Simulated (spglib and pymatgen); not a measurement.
## V₃Ru: one structure

The cell below is in an arbitrary setting: basis, origin, orientation and order of atoms are not standard.

```xyz
8
Lattice="0.5203 -3.6968 -1.9453 -2.5874 -3.2094 0.8521 -4.8966 -0.2461 -5.3969" Properties=species:S:1:pos:R:3 pbc="T T T"
Ru    -4.9022    -4.3730    -2.4507
Ru    -0.9001    -4.4936    -1.1510
V     -2.4779    -3.7226    -3.0382
V     -4.2188    -5.5107    -4.6607
V     -4.0557    -2.9516    -4.9254
V     -3.1613    -2.5849    -0.8282
V     -0.7370    -1.9345    -1.4157
V     -6.4801    -3.6019    -4.3379
```

What is the symmetry of this crystal? Give space group, standard cell and sites.

Cubic, point group m-3m, Pearson symbol cF16; the primitive cell holds 4 atoms. Sites, in one of the equivalent choices of origin:

Space group Fm-3m (No. 225); a = b = c = 5.953 Å, α = β = γ = 90.00°

| atom | site | symmetry | x | y | z |
|---|---|---|---|---|---|
| V | 8c | -43m | 0.2500 | 0.2500 | 0.2500 |
| V | 4b | m-3m | 0.5000 | 0.5000 | 0.5000 |
| Ru | 4a | m-3m | 0.0000 | 0.0000 | 0.0000 |

Structure: Materials Project mp-865382, relaxed with DFT. By spglib and pymatgen, symprec 0.01 Å.
